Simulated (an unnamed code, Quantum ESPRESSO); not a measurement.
An unnamed-code input for a relaxation of cell and atoms of BAs (P1, 2 atoms in the cell) (DFT, PBE, plane waves, PAW files):

Input for the unnamed code:
```yaml
# BAs
crystal:
  lattice:
    - [0.000000, 2.409625, 2.409625]
    - [2.409625, 0.000000, 2.409625]
    - [2.409625, 2.409625, 0.000000]
  atoms:
    - { symbol: B, position: [0.256121, 0.249355, 0.246819] }
    - { symbol: As, position: [-0.006121, 0.000645, 0.003181] }
kpoints:
  mp_grid:
    grid: [9, 9, 9]
hamiltonian:
  xc: pbe
  pseudopotentials:
    paw: { folder: ./paw }
    kind: paw
scf:
  occupations:
    method: fixed
relax:
  cell: {}
output:
  forces: true
  eigenvalues: true
  stress: true
```

**Question.** Give the Quantum ESPRESSO input for the same structure, mesh, smearing and functional.

**Answer.** This is the input that was run; spellings and numerical settings could be chosen otherwise.

```fortran
&control
 calculation = 'vc-relax'
 prefix = 'run'
 outdir = './tmp'
 pseudo_dir = './'
/
&system
 ibrav = 0
 nat = 2
 ntyp = 2
 ecutwfc = 40
 ecutrho = 200
 occupations = 'fixed'
 nbnd = 6
/
&electrons
 conv_thr = 1.0d-10
/
&ions
/
&cell
/
ATOMIC_SPECIES
B     10.8100  b_pbe_v1.4.uspp.F.UPF
As    74.9216  as_pbe_v1.uspp.F.UPF
ATOMIC_POSITIONS alat
B     0.350848000    0.355632285    0.357425507
As    0.002705390   -0.002078894   -0.003872117
K_POINTS automatic
9 9 9  0 0 0
CELL_PARAMETERS angstrom
   0.000000000     2.409625000     2.409625000
   2.409625000     0.000000000     2.409625000
   2.409625000     2.409625000     0.000000000
```

Basis settings and potentials, where a program has them, do not carry over. This input uses DFT, PBE, plane waves, GBRV 1.5 ultrasoft (PBE) pseudopotentials.

The starting cell comes from a database of computed structures (which also holds hypothetical and non-ambient phases and stackings), without a prior relaxation at this level. Its atoms were displaced at random from the sites of space group no. 216.
